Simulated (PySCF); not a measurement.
Gas-phase reaction: 2 N₂H₂ + C₄H₂ = 2 CH₂NH + 2 CN

Computed with PySCF (xtb for GFN2) and rigid-rotor harmonic-oscillator thermochemistry at 1 bar. † marks an energy on the PBE0/def2-TZVP geometry and frequencies; other levels use their own. 6-31G* has spherical d functions here. Open shells (unrestricted): CN (multiplicity 2); the rest are closed-shell singlets. GFN2 has no spin-polarisation term. B3LYP is the form with VWN-RPA correlation. CH₂NH: computed as isolated molecules; such fragments, hydroxides, amides, oligomers or adducts are transient or little studied in the gas.

GFN2-xTB gives ΔH°(298 K) = 203 kJ.

Problem. What do ωB97M-V/def2-TZVP†, M06-2X/def2-TZVP†, B3LYP/6-31G* give?

Solution. ωB97M-V/def2-TZVP†: 245 kJ; M06-2X/def2-TZVP†: 229 kJ; B3LYP/6-31G*: 198 kJ. For scale, ΔH°(298 K) is 203 kJ at this level, 245 kJ at ωB97M-V/def2-TZVP†, and runs from 195 to 316 kJ over the 14 levels computed († marks an energy on the PBE0/def2-TZVP geometry).
